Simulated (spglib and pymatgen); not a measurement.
Simulated powder pattern, Co Kα, λ = 1.79026 Å (kinematic, ideal powder, no thermal factors, no anomalous dispersion; the 14 strongest lines at most, above 1 %, up to 2θ = 90°):

```
2θ (°)  I/Imax (%)
------  ----------
15.55           19
27.07          9.6
28.89           21
31.48           44
31.56          100
40.58           20
40.65           30
49.38           27
49.55           14
52.91           20
58.23           12
59.70          8.7
59.90           14
81.19          9.2
```

**Question.** To which candidate does the pattern belong?
A. KI, Cmcm (No. 63), a = 5.0253 Å, b = 8.5105 Å, c = 8.6766 Å, α = β = γ = 90.00°
B. TeI4, Pmn2₁ (No. 31), a = 17.0875 Å, b = 7.1767 Å, c = 14.8622 Å, α = β = γ = 90.00°
C. Te2Mo, P-3m1 (No. 164), a = b = 3.5614 Å, c = 38.9903 Å, α = β = 90.00°, γ = 120.00°
D. SrI2, P4₂/mnm (No. 136), a = b = 7.7186 Å, c = 4.9741 Å, α = β = γ = 90.00°

**Answer.** B, TeI4, Pmn2₁ (No. 31), a = 17.0875 Å, b = 7.1767 Å, c = 14.8622 Å, α = β = γ = 90.00°

Other candidates: KI, DFT-relaxed, Materials Project mp-1078836; Te2Mo, DFT-relaxed, Materials Project mp-1030319; SrI2, DFT-relaxed, Materials Project mp-1187178.

Coordinates from mp-567269 of the Materials Project (computed, not measured). By spglib and pymatgen, symprec 0.01 Å.
